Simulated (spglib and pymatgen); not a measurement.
**Eu(SbS₂)₂: a form to analyse**

Space group Pnma (No. 62); a = 11.4766 Å, b = 4.0021 Å, c = 14.3309 Å, α = 90.00°, β = 90.00°, γ = 90.00°

```tsv
atom	site	symmetry	x	y	z
Eu	4c	.m.	0.2368	0.7500	0.1518
Sb	4c	.m.	0.0682	0.2500	0.3908
Sb	4c	.m.	0.1091	0.2500	0.9056
S	4c	.m.	0.3246	0.2500	0.0110
S	4c	.m.	0.2610	0.2500	0.3021
S	4c	.m.	0.0564	0.2500	0.0871
S	4c	.m.	0.0080	0.2500	0.7137
```

Primitive lattice vectors (Å):
```
11.4766   0.0000   0.0000
 0.0000   4.0021   0.0000
 0.0000   0.0000  14.3309
```

Problem. Compute the reciprocal basis b1, b2, b3 (a_i·b_j = 2π δ_ij).

Solution. rows in 1/Å:
```
0.5475  0.0000  0.0000
0.0000  1.5700  0.0000
0.0000  0.0000  0.4384
```

Zone volume 0.3768 Å⁻³.

Problem. How many irreducible k-points remain of a Γ-centred 2×6×2 mesh, with time reversal?

Solution. 16 of 24.

Structure: Materials Project mp-1194437, relaxed with DFT. (spglib and pymatgen; tolerance 0.01 Å.)
